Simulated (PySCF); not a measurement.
H₄Al₂Cl₂, singlet, geometry from GFN2-xTB (such geometries of metal compounds can be far from the true shape), atoms displaced at random by about 0.02 Å a coordinate. Base run: B3LYP/STO-3G (PySCF).

Here is a job for PySCF.
```python
from pyscf import gto, scf, dft
from pyscf.geomopt import geometric_solver

mol = gto.M(
    atom='''
Al    1.55197337    0.02387101    0.01079431
Al   -1.52357700    0.04178155   -0.01034563
Cl   -0.02413771    1.55847684    0.06365962
H     2.24591465   -0.04717280    1.37580008
H     2.25899428   -0.02100062   -1.34068143
Cl   -0.00369319   -1.55978309   -0.04203657
H    -2.27237032    0.00138248    1.37063422
H    -2.25796557    0.01812502   -1.37233822
''',
    basis='sto-3g',
    verbose=3,
)

def method(m):
    mf = dft.RKS(m)
    mf.xc = 'b3lyp'
    return mf

conv, mol_eq = geometric_solver.kernel(method(mol), maxsteps=100)
print('optimisation converged:', conv)
print(mol_eq.tostring(format='xyz'))
mf = method(mol_eq)
mf.kernel()
```

Variants of this job, named by their change:

| change | ΔE vs base (kJ/mol) | optimiser steps | core-seconds (rough) |
|---|---|---|---|
| base | 0.00 | 7 | 30 |
| convergence_set = NWCHEM_LOOSE | 0.00 | 7 | 30 |
| convergence_set = TURBOMOLE | 0.00 | 8 | 30 |
| trust = 0.02 | 0.00 | 8 | 30 |
| coordsys = cart | 0.00 | 17 | 70 |
| convergence_set = GAU_VERYTIGHT | 0.00 | 35 | 100 |
| trust = 0.5 | 0.00 | 7 | 30 |
